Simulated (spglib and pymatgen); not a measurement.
Space group Im-3m (No. 229); a = 8.824 Å, b = 8.824 Å, c = 8.824 Å, α = 90.00°, β = 90.00°, γ = 90.00°

```csv
atom,site,symmetry,x,y,z
Ho,12e,4m.m,0.0000,0.0000,0.2939
Al,8c,.-3m,0.2500,0.2500,0.2500
Ni,24h,m.m2,0.0000,0.3344,0.3344
```

Q: Compute the powder pattern for Cu Kα1 radiation (λ = 1.54056 Å).

A: Simulated powder pattern, Cu Kα1, λ = 1.54056 Å (kinematic, ideal powder, no thermal factors, no anomalous dispersion; the 30 strongest lines at most, above 1 %, up to 2θ = 90°):

```csv
2θ (°),d (Å),I/Imax (%),hkl
14.18,6.240,1.9,(110)
20.11,4.412,9.9,(200)
24.69,3.602,23,(211)
28.59,3.120,12,(220)
32.05,2.790,41,(310)
35.20,2.547,27,(222)
38.13,2.358,23,(321)
40.87,2.206,19,(400)
43.47,2.080,100,(330)+(411)
48.34,1.881,2.5,(332)
52.86,1.731,4.2,(510)+(431)
57.12,1.611,18,(521)
59.18,1.560,4.6,(440)
61.19,1.513,13,(433)+(530)
63.17,1.471,11,(600)+(442)
65.11,1.431,16,(532)+(611)
70.76,1.330,12,(622)
72.60,1.301,1.1,(631)
74.43,1.274,3.0,(444)
76.23,1.248,4.1,(710)+(550)
78.02,1.224,2.2,(640)
79.80,1.201,28,(633)+(552)
83.33,1.159,8.9,(730)
86.84,1.121,7.0,(651)+(732)
```

The structure is the DFT-relaxed one (GGA, GGA+U or r2SCAN) of Materials Project entry mp-30791. By spglib and pymatgen, symprec 0.01 Å.
